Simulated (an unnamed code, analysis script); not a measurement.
# Two sublattices in a transverse field: NaFeO2

A field across the moments cants the two sublattices of NaFeO2. Derive their coupling by hand from one field, and predict angle and energy at the next.

Method: LDA with U = 4.5 eV on Fe d (ortho-atomic projectors), PAW set soft_1 (files made for PBE), in the unnamed code.

The database entry behind the starting cell differs from later determinations by our own check (an axis about 1.0 % short against later determinations), so it need not match the best structure at ambient conditions.

## 1. The starting structure

Symmetry: R-3m, No. 166, trigonal system. Conventional cell: a = 3.019 Å, b = 3.019 Å, c = 15.934 Å, α = 90.00°, β = 90.00°, γ = 120.00°. Nearest to Na lie 6 O at 2.49 Å. Nearest to Fe lie 6 O at 1.95 Å. Nearest to O lie 3 Fe at 1.95 Å and 3 Na at 2.49 Å. Farther neighbours and most contacts between anions are not listed.

The cell of this run holds 8 atoms, 2 of them with a starting moment; values «a cell» refer to the cell of the run in question.

## 2. One of the runs

Input file input.yaml:

```yaml
crystal:
  lattice:
    - [1.5093688722, 0.8714345246, 5.311356463]
    - [-1.5093688722, 0.8714345246, 5.311356463]
    - [0.0, -3.4857380986, 10.622712926]
  atoms:
    - { symbol: Na, position: [0.0, 0.0, 0.0] }
    - { symbol: Na, position: [0.0, 0.0, 0.5] }
    - { symbol: Fe, position: [0.5, 0.5, 0.25], spin: 3.78, spin_axis: [0.039968, 0.0, 0.999201] }
    - { symbol: Fe, position: [0.5, 0.5, 0.75], spin: 3.78, spin_axis: [0.039968, 0.0, -0.999201] }
    - { symbol: O, position: [0.778, 0.778, 0.389] }
    - { symbol: O, position: [0.778, 0.778, 0.889] }
    - { symbol: O, position: [0.222, 0.222, 0.111] }
    - { symbol: O, position: [0.222, 0.222, 0.611] }
kpoints:
  mp_grid: { grid: [7, 7, 4] }
hamiltonian:
  xc: lda
  hubbard:
    projectors: ortho-atomic
    sites: [{ species: Fe, l: d, u_eff: 4.5 }]
  pseudopotentials: { kind: paw, paw: { folder: soft_1 }, xc_functional: pbe }
scf:
  occupations: { method: fermi_dirac, width: 0.05 }
  max_iter: 120
  convergence: { dr2_threshold: 1.0e-09 }
basis:
  ecutwfc: 420.0
magnetization:
  noncollinear: true
  magnetic_field: [200.0, 0.0, 0.0]
checkpoint:
  read: start
```

Launch:

```bash
$ dft run input.yaml --threads 1 --pin off --max-ram 2560MiB --backend cpu --events-out ev --progress --plain --runs-dir out
```

Numbers of over 12 decimals in the logs are rounded to 6 here.

Log:

```text
Warning: checkpoint.read: spin treatment differs: saved collinear, current noncollinear; the saved charge density seeds this run and the saved magnetisation is not carried: the magnetisation starts from this deck's starting moments; the saved density holds an absolute magnetisation of 8.8e0 μB; saved orbitals, DFT+U occupations, PAW projector densities and the kinetic-energy density are not carried
[...]
Σ components = -13990.153076   (vs F -13990.153076, Δ=0.00e0)
--- Hubbard shell moments (per corrected site; Tr N, ν in electrons; μ in μ_B) ---
  shell 0: Tr N=5.9265  μ_S=(+1.1346, -0.0000, +3.8455)  μ_L=(+0.0000, -0.0000, +0.0000)  μ=(+1.1346, -0.0000, +3.8455)  ν=0.0158 along (+0.284, -0.000, +0.959)
  shell 1: Tr N=5.9265  μ_S=(+1.1346, +0.0000, -3.8455)  μ_L=(+0.0000, +0.0000, -0.0000)  μ=(+1.1346, +0.0000, -3.8455)  ν=0.0158 along (+0.284, +0.000, -0.959)
Occupation matrices written to <dir>
[key lines of the parts left out:]
SCF converged after 31 iterations
Magnetization: |M| = 2.7546 μB,  M = (+2.7546, +0.0000, +0.0000) μB
Free energy (F): -13990.153076 eV
Fermi energy:    10.216265 eV
```

It took 8.4 min on 1 thread of Intel Xeon at 2.50GHz (Skylake/Cascade Lake), shared host; peak memory 0.99 GiB.

## 3. The results

The cell holds 2 magnetic atoms in two opposed sublattices. The runs differ in the field along x, and energies include the Zeeman term.

| B (T) | canting φ (°) | M_x (μB a cell) | E − E(200 T) (meV a cell) |
| --- | --- | --- | --- |
| 200 | 16.43 | 2.755 | 0.00 |
| 500 | ? | ? | ? |
| 1200 | 90.00 | 10.000 | -451.31 |

Wanted: canting and energy at 500 T.

## 4. The model

Let both sublattices cant by φ towards the field, so e_A·e_B = −cos 2φ. With E = −Σ J e·e over ordered pairs and J_AB < 0 the sum of one atom's couplings to the other sublattice, the energy an atom is −|J_AB| cos 2φ − μ B sin φ, up to a constant. Setting its slope to zero gives sin φ = μB/(4|J_AB|). The moment that turns with an atom is μ = M_x/(n sin φ) = 2.755/(2 × 0.2829) = 4.87 μB, and one μB·T is 0.05788 meV. So |J_AB| = 4.87 × 200 × 0.05788/(4 × 0.2829) = 49.8 meV.

Since sin φ is proportional to B, at 500 T sin φ = 0.2829 × 500/200 = 0.7072, or φ = 45.0°. Saturation comes at B = 200/0.2829 = 707 T.

Below saturation M_x = χB with χ = 2.755/200 μB/T, and dE/dB = −M_x gives E = −½χB². Between the two fields that is −½ × 2.755/200 × (500² − 200²) × 0.05788 = -83.7 meV.

## 5. Summary of results

| Item | Value |
| --- | --- |
| \|J_AB\| | 49.8 meV |
| saturation field of the model | 707 T |
| predicted at 500 T | 45.0°, -83.7 meV |
| computed at 500 T | 41.4°, -81.2 meV |

In words: The model predicts 45.0° and -83.7 meV, and the run gave 41.4° and -81.2 meV. At 1200 T, over the model's saturation field, the run gave 90.0°. The site moment inside the sphere is 3.79 μB, against μ = 4.87 μB for all that turns with the atom. In this model the parallel state lies 2|J_AB| = 99.6 meV an atom above the opposed one. Spin–orbit coupling is switched off, so there is no anisotropy, and the real order can need a larger cell.

[Logs and program files are shortened in this print: banners, set-up blocks, solver, clock and traceback lines can be left out without a mark of their own.]

[Logs are printed without paths, hosts, clocks, repeated set-up lines and the standing remarks that a program may print on its own settings, such as how far it seeks lower states.]

[Hosts, paths, dates, database ids (printed as entryN), source tags and the programs' standing remarks are cut or masked in the printed files.]
